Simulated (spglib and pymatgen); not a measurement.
This cell was written in a non-standard basis with a shifted origin.

```
CELL_PARAMETERS angstrom
     -1.90522     3.65802    -0.54147
      2.26499     0.67291    -3.42362
    -11.06850    -1.41119    -2.54568
ATOMIC_POSITIONS crystal
  Ge 0.43624 0.36244 0.06549
  Ge 0.70189 0.09679 0.79984
  Ge 0.43691 0.36177 0.56482
  La 0.06617 0.73251 0.93556
  La 0.07432 0.72436 0.42741
  Ni 0.32117 0.97751 0.68056
  Ni 0.81064 0.48804 0.19109
  Ni 0.82117 0.47751 0.68056
  Ni 0.31064 0.98804 0.19109
  P  0.70856 0.09012 0.29317
```

Reduce this cell to its standard setting and name the space group.

Tetragonal, point group 4mm, Pearson symbol tP10; the primitive cell holds 10 atoms. Sites, in one of the equivalent choices of origin:

Space group P4mm (No. 99); a = b = 4.160 Å, c = 9.817 Å, α = β = γ = 90.00°

```tsv
atom	site	symmetry	x	y	z
La	1a	4mm	0.0000	0.0000	0.0056
La	1b	4mm	0.5000	0.5000	0.4974
Ni	2c	2mm.	0.0000	0.5000	0.2419
Ni	2c	2mm.	0.0000	0.5000	0.7524
Ge	1a	4mm	0.0000	0.0000	0.6331
Ge	1a	4mm	0.0000	0.0000	0.3675
Ge	1b	4mm	0.5000	0.5000	0.8681
P	1b	4mm	0.5000	0.5000	0.1398
```

Structure: Materials Project mp-1223467, relaxed with DFT. By spglib and pymatgen, symprec 0.01 Å.
